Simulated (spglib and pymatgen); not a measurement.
This cell was written in a non-standard basis with a shifted origin.

```xyz
1
Lattice="-0.8498 -3.4525 0.8548 -0.6077 1.0069 3.4626 -3.2068 -0.7543 1.5876" Properties=species:S:1:pos:R:3 pbc="T T T"
Gd    -2.6338    -2.2374     3.9415
```

### Question
Reduce this cell to its standard setting and name the space group.

### Answer
Cubic, point group m-3m, Pearson symbol cF4, fcc (Cu type) structure; the primitive cell holds 1 atom. Sites, in one of the equivalent choices of origin:

Space group Fm-3m (No. 225); a = 5.1716 Å, b = 5.1716 Å, c = 5.1716 Å, α = 90.00°, β = 90.00°, γ = 90.00°

```json
[
 {"atom": "Gd", "site": "4a", "symmetry": "m-3m", "x": "0.0000", "y": "0.0000", "z": "0.0000"}
]
```

The structure is the DFT-relaxed one (GGA, GGA+U or r2SCAN) of Materials Project entry mp-614502. (spglib and pymatgen; tolerance 0.01 Å.)
